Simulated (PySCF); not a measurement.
Gas-phase reaction: C4H10 (n-butane) = C2H4 + C2H6

Method: PySCF energies (xtb for GFN2) plus ideal-gas RRHO corrections (1 bar). Table values come from the NASA 1993 polynomials. S°(298 K) at PBE0/def2-TZVP differs from the NASA 1993 table for C4H10 (n-butane) (-9 J/mol/K); whether the harmonic model or the table's entry is off was not settled. † marks an energy on the PBE0/def2-TZVP geometry and frequencies; other levels use their own. CCSD(T) freezes the core. 6-31G* has spherical d functions here. All species are closed-shell singlets. B3LYP is the form with VWN-RPA correlation. CCSD(T) isn't extrapolated to the basis-set limit. The harmonic model lacks anharmonicity and excited electronic states, which grow with temperature; levels with a mode under 35 cm⁻¹ are left out. Internal rotation in C4H10 (n-butane), C2H6 is treated as a harmonic vibration of one conformer, which makes the entropy rough.

log10 K (1 bar standard state):

| T (K) | table | B3LYP/6-31G* | B3LYP/def2-TZVP† | CCSD(T)/def2-SVP† | GFN2-xTB |
|---|---|---|---|---|---|
| 500 | -2.7 | -2.2 | -0.1 | -3.1 | -6.8 |
| 600 | -1.0 | -0.5 | 1.2 | -1.3 | -4.4 |
| 800 | 1.0 | 1.5 | 2.8 | 0.9 | -1.4 |
| 1200 | 2.9 | 3.4 | 4.3 | 3.0 | 1.5 |
| 1400 | 3.4 | 3.9 | 4.7 | 3.6 | 2.3 |
Ten kJ in ΔG° is worth 1.04 decades in K at 500 K and 0.37 at 1400 K.
